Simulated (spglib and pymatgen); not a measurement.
Total pair distribution g(r) of the ideal crystal, all pairs weighted alike, broadened by a Gaussian of σ = 0.08 Å:

```json
[
 {"r (Å)": "1.1", "g(r)": "0.00"},
 {"r (Å)": "1.2", "g(r)": "0.02"},
 {"r (Å)": "1.3", "g(r)": "0.30"},
 {"r (Å)": "1.4", "g(r)": "1.04"},
 {"r (Å)": "1.5", "g(r)": "0.77"},
 {"r (Å)": "1.6", "g(r)": "0.12"},
 {"r (Å)": "1.7", "g(r)": "0.00"},
 {"r (Å)": "1.8", "g(r)": "0.00"},
 {"r (Å)": "1.9", "g(r)": "0.00"},
 {"r (Å)": "2.0", "g(r)": "0.05"},
 {"r (Å)": "2.1", "g(r)": "0.50"},
 {"r (Å)": "2.2", "g(r)": "1.26"},
 {"r (Å)": "2.3", "g(r)": "2.60"},
 {"r (Å)": "2.4", "g(r)": "3.85"},
 {"r (Å)": "2.5", "g(r)": "1.59"},
 {"r (Å)": "2.6", "g(r)": "0.22"},
 {"r (Å)": "2.7", "g(r)": "0.38"},
 {"r (Å)": "2.8", "g(r)": "0.78"},
 {"r (Å)": "2.9", "g(r)": "0.81"},
 {"r (Å)": "3.0", "g(r)": "0.61"},
 {"r (Å)": "3.1", "g(r)": "0.86"},
 {"r (Å)": "3.2", "g(r)": "1.25"},
 {"r (Å)": "3.3", "g(r)": "1.52"},
 {"r (Å)": "3.4", "g(r)": "1.67"},
 {"r (Å)": "3.5", "g(r)": "1.58"},
 {"r (Å)": "3.6", "g(r)": "0.93"},
 {"r (Å)": "3.7", "g(r)": "0.35"},
 {"r (Å)": "3.8", "g(r)": "0.15"},
 {"r (Å)": "3.9", "g(r)": "0.36"},
 {"r (Å)": "4.0", "g(r)": "0.87"},
 {"r (Å)": "4.1", "g(r)": "1.55"},
 {"r (Å)": "4.2", "g(r)": "0.91"},
 {"r (Å)": "4.3", "g(r)": "0.67"},
 {"r (Å)": "4.4", "g(r)": "1.50"},
 {"r (Å)": "4.5", "g(r)": "1.70"},
 {"r (Å)": "4.6", "g(r)": "1.36"},
 {"r (Å)": "4.7", "g(r)": "1.03"},
 {"r (Å)": "4.8", "g(r)": "0.84"},
 {"r (Å)": "4.9", "g(r)": "0.76"},
 {"r (Å)": "5.0", "g(r)": "0.53"},
 {"r (Å)": "5.1", "g(r)": "0.37"},
 {"r (Å)": "5.2", "g(r)": "0.71"},
 {"r (Å)": "5.3", "g(r)": "1.21"},
 {"r (Å)": "5.4", "g(r)": "1.33"},
 {"r (Å)": "5.5", "g(r)": "1.70"},
 {"r (Å)": "5.6", "g(r)": "1.66"},
 {"r (Å)": "5.7", "g(r)": "1.08"},
 {"r (Å)": "5.8", "g(r)": "0.69"},
 {"r (Å)": "5.9", "g(r)": "0.76"},
 {"r (Å)": "6.0", "g(r)": "0.42"}
]
```

Question: To which candidate does the pair distribution belong?
A. ScB4Os3, Cmcm (No. 63), a = 2.9601 Å, b = 11.8516 Å, c = 9.8702 Å, α = β = γ = 90.00°
B. Sc(AlC)3, P6₃mc (No. 186), a = b = 3.3643 Å, c = 16.7856 Å, α = β = 90.00°, γ = 120.00°
C. Sc3OsC4, C2/m (No. 12), a = 12.8223 Å, b = 4.4779 Å, c = 6.7033 Å, α = γ = 90.00°, β = 105.18°

Answer: C, Sc3OsC4, C2/m (No. 12), a = 12.8223 Å, b = 4.4779 Å, c = 6.7033 Å, α = γ = 90.00°, β = 105.18°

Other candidates: ScB4Os3, DFT-relaxed, Materials Project mp-10504; Sc(AlC)3, DFT-relaxed, Materials Project mp-568400.

Coordinates from mp-867215 of the Materials Project (computed, not measured). Analysis: spglib and pymatgen, 0.01 Å.
